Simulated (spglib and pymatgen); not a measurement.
# Lu3In: a form to analyse

Space group P6₃/mmc (No. 194); a = b = 6.6823 Å, c = 5.4817 Å, α = β = 90.00°, γ = 120.00°

```tsv
atom	site	symmetry	x	y	z
Lu	6h	mm2	0.1694	0.3387	0.2500
In	2d	-6m2	0.6667	0.3333	0.2500
```

Problem. List the spots of the zero-order Laue zone for the beam along [111].

Solution. one of each Friedel pair, out to 0.98 1/Å (kinematic intensities, thin crystal, no double diffraction; above 0.5 % of the strongest):

```json
[
 {"hkl": "1 0 -1", "g (1/Å)": "0.251", "d (Å)": "3.980", "I (%)": "1.0"},
 {"hkl": "0 1 -1", "g (1/Å)": "0.251", "d (Å)": "3.980", "I (%)": "1.0"},
 {"hkl": "2 -2 0", "g (1/Å)": "0.346", "d (Å)": "2.894", "I (%)": "80"},
 {"hkl": "2 0 -2", "g (1/Å)": "0.503", "d (Å)": "1.990", "I (%)": "45"},
 {"hkl": "0 2 -2", "g (1/Å)": "0.503", "d (Å)": "1.990", "I (%)": "45"},
 {"hkl": "4 -4 0", "g (1/Å)": "0.691", "d (Å)": "1.447", "I (%)": "26"},
 {"hkl": "4 -2 -2", "g (1/Å)": "0.701", "d (Å)": "1.426", "I (%)": "100"},
 {"hkl": "2 -4 2", "g (1/Å)": "0.701", "d (Å)": "1.426", "I (%)": "100"},
 {"hkl": "5 -5 0", "g (1/Å)": "0.864", "d (Å)": "1.157", "I (%)": "0.7"},
 {"hkl": "2 2 -4", "g (1/Å)": "0.944", "d (Å)": "1.060", "I (%)": "54"},
 {"hkl": "6 -4 -2", "g (1/Å)": "0.984", "d (Å)": "1.016", "I (%)": "12"},
 {"hkl": "4 -6 2", "g (1/Å)": "0.984", "d (Å)": "1.016", "I (%)": "12"}
]
```

The structure is the DFT-relaxed one (GGA, GGA+U or r2SCAN) of Materials Project entry mp-1185478. (spglib and pymatgen; tolerance 0.01 Å.)
